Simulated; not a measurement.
A user runs the unnamed code on ZnCu2SnS4 (P1, 8 atoms in the cell) and asks whether the run is sound. The aim is a self-consistent single point with DFT, PBEsol, plane waves, PAW files made with PBE.

Input as run:

Input for the unnamed code:
```yaml
# ZnCu2SnS4
crystal:
  lattice:
    - [-2.705145, 2.705145, 5.411210]
    - [2.705145, -2.705145, 5.411210]
    - [2.705145, 2.705145, -5.411210]
  atoms:
    - { symbol: Zn, position_ang: [-0.005056, 2.707122, 2.695264] }
    - { symbol: Cu, position_ang: [-0.046042, 0.020748, 0.030422] }
    - { symbol: Cu, position_ang: [2.720524, 0.014832, 2.693381] }
    - { symbol: Sn, position_ang: [-0.016198, -0.013942, 5.397401] }
    - { symbol: S, position_ang: [1.310635, 1.250218, 1.391531] }
    - { symbol: S, position_ang: [1.306666, 4.121424, -1.392607] }
    - { symbol: S, position_ang: [1.419433, 1.422977, 6.830549] }
    - { symbol: S, position_ang: [1.425476, -1.407947, 3.998895] }
basis:
  ecutwfc: 15.4 Ry
kpoints:
  mp_grid:
    grid: [4, 4, 5]
hamiltonian:
  xc: pbesol
  pseudopotentials:
    paw: { folder: ./paw }
    kind: paw
scf:
  occupations:
    method: fermi_dirac
    width: 0.01 Ry
output:
  forces: true
  eigenvalues: true
  stress: true
```

Output, abridged:

```
WARN basis.ecutwfc = 209.5276740941076 eV is below the records' recommended cutoff, and the density's cutoff is lower with it unless basis.ecutrho_ratio is …
   [... lines left out ...]
k-points: 42 of 80 (time reversal used)
PAW frozen core: Zn, regenerated for the run's functional, and the local potential with it
PAW frozen core: Cu, regenerated for the run's functional, and the local potential with it
PAW frozen core: Sn, regenerated for the run's functional, and the local potential with it
PAW frozen core: S, regenerated for the run's functional, and the local potential with it
Initial density: superposition of atomic densities (chi_scale 0.1, normalization cell, long waves kept (reshape's long-wave potential 0.01 eV rms))
Initial wavefunctions: pseudopotential atomic-orbital guess
Eigensolver: davidson
Functional: x = pbesol(κ = 0.804, μ = 0.12345679012345678), c = pbesol(β = 0.046)
SCF iter   1: F=—  HF=-25932.963516 eV  |F-HF|=—  |Δ(HF+E_count)|=         —  Δρ=7.62e-2  dr2=4.57e0  ethr=3.10e-3  ⟨swp⟩=6.8  Hψ=9489  notcnv=0
all-band conjugate gradients solve this SCF's bands
preconditioner: auto → Resta (q_TF=auto, 2.474 Å⁻¹)
SCF iter   2: F=—  HF=-25931.312360 eV  |F-HF|=—  |Δ(HF+E_count)|=    1.65e0  Δρ=7.14e-2  dr2=5.91e0  ethr=3.10e-3  ⟨swp⟩=2.5  Hψ=4916  notcnv=0  defer=41
   [... lines left out ...]
SCF iter   9: F=—  HF=-25930.137239 eV  |F-HF|=—  |Δ(HF+E_count)|=   2.35e-6  Δρ=5.97e-5  dr2=3.76e-6  ethr=1.06e-7  ⟨swp⟩=2.0  Hψ=3389  notcnv=0  defer=54
SCF iter  10: F=—  HF=-25930.137242 eV  |F-HF|=—  |Δ(HF+E_count)|=   2.96e-6  Δρ=2.03e-5  dr2=4.59e-7  ethr=4.27e-9  ⟨swp⟩=2.0  Hψ=3224  notcnv=0  defer=54
SCF iter  11: F=-25930.137243 eV  HF=-25930.137243 eV  |F-HF|=4.55e-10  |Δ(HF+E_count)|=   1.52e-7  Δρ=3.50e-6  dr2=1.48e-8  ethr=1.14e-10  ⟨swp⟩=11.0  Hψ=9762  notcnv=0
SCF 1 converged in 11 iterations: F = -25930.137243 eV  dr2 = 1.48e-8
Free energy (F): -25930.137243 eV
Internal energy: -25930.122369 eV  (E = F + TS)
E sigma→0 (E₀):  -25930.129806 eV
Entropy (-TS):   -0.014873 eV (-1.859 meV/atom)
Fermi energy:    8.086688 eV
--- Forces (eV/Å), atoms counted from 1 ---
  atom   1  Zn     0.20537593    -0.13026376    -0.03799633
  atom   2  Cu     0.10077968    -0.07782069    -0.13408334
  atom   3  Cu     0.04053295    -0.03240846     0.11084019
  atom   4  Sn     0.30685519     0.04818477     0.22536586
  atom   5  S      0.05646561     0.21524070     0.01027354
  atom   6  S     -0.33934430    -0.11293590     0.08336175
  atom   7  S     -0.43724883    -0.14178509    -0.34583032
  atom   8  S      0.06658154     0.23178819     0.08806889
--- Stress (GPa, compression-positive) ---
       -0.733460      -0.269636       0.198328
       -0.269636      -0.885080      -0.720018
        0.198328      -0.720018      -0.973265
  P = ⅓ Tr σ = -0.8639 GPa (-8.639 kbar)
  The stress holds the Pulay correction. Without it, at fixed plane waves, as pw.x and ABINIT print it: P = -113.1613 GPa
```

Problem. Can these results be used? Check the input.

Solution. The run is not sound. The fault is a basis or grid far too coarse for these potentials. Far below the cutoff that the potentials were made for, the basis cannot represent the orbitals near the nuclei, and energies, forces and above all the stress go wrong. To fix it, restore the cutoff that the potentials need and check convergence. The run converged in 11 iterations without an error; against the sound input the free energy rises by 2.70 eV/atom, the pressure goes from -1.24 to -0.86 GPa and the largest force goes from 0.555 to 0.575 eV/Å. At a fixed set of plane waves, without the program's Pulay estimate, the pressure is -113.16 GPa against -1.29 GPa.

The sound input it was made from differs as follows (other fixes are possible):
```diff
-  ecutwfc: 15.4 Ry
+  ecutwfc: 30.9 Ry
```

With that input, the run converged in 11 iterations: free energy E − TS (on the zero of these files) -25951.6972 eV; pressure -1.24 GPa; largest force (vector length) 0.555 eV/Å (DFT, PBEsol, plane waves, PAW files made with PBE).

On the sound input: the starting cell comes from a database of computed structures (which also holds hypothetical and non-ambient phases and stackings), without a prior relaxation at this level. Its atoms were displaced at random from the sites of space group no. 82. Spin polarisation is off. The unnamed code's pressure includes its estimate of the finite-basis (Pulay) stress. A gap is left out here, as mesh or smearing make it unsure.
